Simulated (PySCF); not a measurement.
Isomers of C3H4O. Gas-phase values, no solvent. One relaxed conformer stands for each flexible species; it need not be the lowest. Strings in code marks are SMILES.

Method: PySCF with M06-2X/def2-TZVP. All candidates: neutral, multiplicity 1. Delta-SCF ions had no search for a lower state. Excitations are Tamm–Dancoff values on a coarser integration grid. The basis has no diffuse functions, so Rydberg states are missing or too high.

The vertical ionisation energy (Delta-SCF) is 9.71 eV and the HOMO–LUMO gap is 10.28 eV. The T1 excitation (TDA) is 6.03 eV.

Problem. Say which member has these values.
A) `C#CCO`
B) `C1[C@@H]2O[C@H]12`
C) `C#COC`
D) `OC1C=C1` (H–O–C–C torsion 97°)

Solution. C, `C#COC`. The others give `C#CCO`: 10.63 eV, 10.46 eV, 5.71 eV; `OC1C=C1` (H–O–C–C torsion 97°): 10.15 eV, 9.86 eV, 5.13 eV; `C1[C@@H]2O[C@H]12`: 9.30 eV, 10.64 eV, 5.84 eV
